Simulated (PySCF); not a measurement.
isopropanol (C₃H₈O), SMILES CC(C)O. Atoms are numbered in the order given.

```xyz
12

C     -1.0759     0.9297    -0.1854
C      0.0048    -0.1435    -0.3358
C      1.3932     0.3748     0.0195
O     -0.2465    -1.2545     0.5223
H     -0.8834     1.7990    -0.8471
H     -1.1158     1.2872     0.8641
H     -2.0774     0.5278    -0.4493
H      0.0211    -0.4771    -1.4061
H      1.4090     0.7312     1.0700
H      2.1417    -0.4358    -0.0778
H      1.6886     1.2117    -0.6433
H     -1.1446    -1.5742     0.3211
```

Geometry optimised at PBE-D3(BJ)/def2-SVP. One conformer was computed; it need not be the lowest.

These are PBE0/pcSseg-1 in PySCF values and carry that method's errors.

GIAO shieldings, no solvent; atoms listed in one row are averaged. δ = σ(ref) − σ: ¹³C against TMS (σ = 186.3 ppm); ¹⁷O against H2O (σ = 334.2 ppm); ¹H against TMS (σ = 31.56 ppm), references at their B3LYP-D3(BJ)/def2-TZVP geometries, non-relativistic.

Computed chemical shifts:
```csv
nucleus,atoms,count,δ (ppm)
¹³C,C2,1,70.2
¹³C,C1,1,32.1
¹³C,C3,1,28.4
¹⁷O,O4,1,80.4
¹H,H8,1,4.39
¹H,"H5, H6, H7, H9, H10, H11",6,1.67
¹H,H12,1,0.71
```
